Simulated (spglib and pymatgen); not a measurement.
# Er2Si5Ru3 in Ibam

Space group Ibam (No. 72); a = 9.5450 Å, b = 12.0852 Å, c = 5.5467 Å, α = 90.00°, β = 90.00°, γ = 90.00°

```json
[
 {"atom": "Er", "site": "8j", "symmetry": "..m", "x": "0.2681", "y": "0.3638", "z": "0.0000"},
 {"atom": "Si", "site": "4a", "symmetry": "222", "x": "0.0000", "y": "0.0000", "z": "0.2500"},
 {"atom": "Si", "site": "8g", "symmetry": ".2.", "x": "0.0000", "y": "0.2924", "z": "0.2500"},
 {"atom": "Si", "site": "8j", "symmetry": "..m", "x": "0.3309", "y": "0.0957", "z": "0.0000"},
 {"atom": "Ru", "site": "8j", "symmetry": "..m", "x": "0.0930", "y": "0.1463", "z": "0.0000"},
 {"atom": "Ru", "site": "4b", "symmetry": "222", "x": "0.0000", "y": "0.5000", "z": "0.2500"}
]
```

Task: Expand the sites to the full conventional cell.

Result: 40 atoms, in fractional coordinates:

```
atom       x       y       z
----  ------  ------  ------
Er    0.2319  0.1362  0.5000
Er    0.2319  0.8638  0.0000
Er    0.2681  0.3638  0.0000
Er    0.2681  0.6362  0.5000
Er    0.7319  0.3638  0.5000
Er    0.7319  0.6362  0.0000
Er    0.7681  0.1362  0.0000
Er    0.7681  0.8638  0.5000
Si    0.0000  0.0000  0.2500
Si    0.0000  0.0000  0.7500
Si    0.5000  0.5000  0.2500
Si    0.5000  0.5000  0.7500
Si    0.0000  0.2924  0.2500
Si    0.0000  0.2924  0.7500
Si    0.0000  0.7076  0.2500
Si    0.0000  0.7076  0.7500
Si    0.5000  0.2076  0.2500
Si    0.5000  0.2076  0.7500
Si    0.5000  0.7924  0.2500
Si    0.5000  0.7924  0.7500
Si    0.1691  0.4043  0.5000
Si    0.1691  0.5957  0.0000
Si    0.3309  0.0957  0.0000
Si    0.3309  0.9043  0.5000
Si    0.6691  0.0957  0.5000
Si    0.6691  0.9043  0.0000
Si    0.8309  0.4043  0.0000
Si    0.8309  0.5957  0.5000
Ru    0.0930  0.1463  0.0000
Ru    0.0930  0.8537  0.5000
Ru    0.4070  0.3537  0.5000
Ru    0.4070  0.6463  0.0000
Ru    0.5930  0.3537  0.0000
Ru    0.5930  0.6463  0.5000
Ru    0.9070  0.1463  0.5000
Ru    0.9070  0.8537  0.0000
Ru    0.0000  0.5000  0.2500
Ru    0.0000  0.5000  0.7500
Ru    0.5000  0.0000  0.2500
Ru    0.5000  0.0000  0.7500
```

Coordinates from mp-8808 of the Materials Project (computed, not measured). (spglib and pymatgen; tolerance 0.01 Å.)
